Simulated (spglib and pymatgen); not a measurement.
Space group P6₃/mmc (No. 194); a = b = 3.063 Å, c = 10.623 Å, α = β = 90.00°, γ = 120.00°

| atom | site | symmetry | x | y | z |
|---|---|---|---|---|---|
| Sc | 2a | -3m. | 0.0000 | 0.0000 | 0.0000 |
| Ta | 2c | -6m2 | 0.3333 | 0.6667 | 0.2500 |
| N | 4f | 3m. | 0.6667 | 0.3333 | 0.1243 |

In the conventional cell, repeated periodically, the Ta atom at (0.3333, 0.6667, 0.2500) of the first cell is removed; no atom relaxes.

### Question
Which space group has the crystal after this change?

### Answer
Hexagonal, point group -6m2 (order 12, from 24), Pearson symbol hP7. Sites in one of the equivalent settings:

Space group P-6m2 (No. 187); a = b = 3.063 Å, c = 10.623 Å, α = β = 90.00°, γ = 120.00°

```json
[
 {"atom": "Sc", "site": "2g", "symmetry": "3m.", "x": "0.0000", "y": "0.0000", "z": "0.2500"},
 {"atom": "Ta", "site": "1f", "symmetry": "-6m2", "x": "0.6667", "y": "0.3333", "z": "0.5000"},
 {"atom": "N", "site": "2i", "symmetry": "3m.", "x": "0.6667", "y": "0.3333", "z": "0.1257"},
 {"atom": "N", "site": "2h", "symmetry": "3m.", "x": "0.3333", "y": "0.6667", "z": "0.3743"}
]
```

The structure is the DFT-relaxed one (GGA, GGA+U or r2SCAN) of Materials Project entry mp-1208952. Analysis: spglib and pymatgen, 0.01 Å.
